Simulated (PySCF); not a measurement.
Gas-phase reaction: 4 PO₂ + 2 H₂O ⇌ 4 HPO₂ + O₂

Method: PySCF energies plus ideal-gas RRHO corrections (1 bar). † marks an energy on the PBE0/def2-TZVP geometry and frequencies; other levels use their own. MP2 freezes the core. 6-31G* has spherical d functions here. Open shells (unrestricted): PO₂ (multiplicity 2), O₂ (multiplicity 3); the rest are closed-shell singlets. B3LYP is the form with VWN-RPA correlation. HPO₂: computed as isolated molecules; such fragments, hydroxides, amides, oligomers or adducts are transient or little studied in the gas. MP2 isn't extrapolated to the basis-set limit; its ΔH°(298 K) is -258.0 kJ in def2-SVP and -167.0 kJ in def2-TZVPP. The harmonic model lacks anharmonicity and excited electronic states, which grow with temperature; levels with a mode under 35 cm⁻¹ are left out. Internal rotation in HPO₂ is treated as a harmonic vibration of one conformer, which makes the entropy rough.

ΔH° and ΔS° at 298 K: B3LYP/6-31G* -282 kJ, -145 J/K; HF/def2-TZVP† -287 kJ, -144 J/K; MP2/def2-SVP† -258 kJ, -144 J/K; MP2/def2-TZVPP† -167 kJ, -144 J/K; PBE/def2-SVP -272 kJ, -144 J/K.

With the heat capacities included, give log10 K (1 bar) at 600, 800, 1200, 1600, 2000 K from B3LYP/6-31G*, HF/def2-TZVP†, MP2/def2-SVP†, MP2/def2-TZVPP†, PBE/def2-SVP.


```tsv
T (K)	B3LYP/6-31G*	HF/def2-TZVP†	MP2/def2-SVP†	MP2/def2-TZVPP†	PBE/def2-SVP
600	17.0	17.5	15.0	7.1	16.2
800	11.0	11.4	9.4	3.5	10.3
1200	5.0	5.3	4.0	0.1	4.6
1600	2.1	2.4	1.4	-1.6	1.9
2000	0.5	0.7	-0.1	-2.5	0.3
```
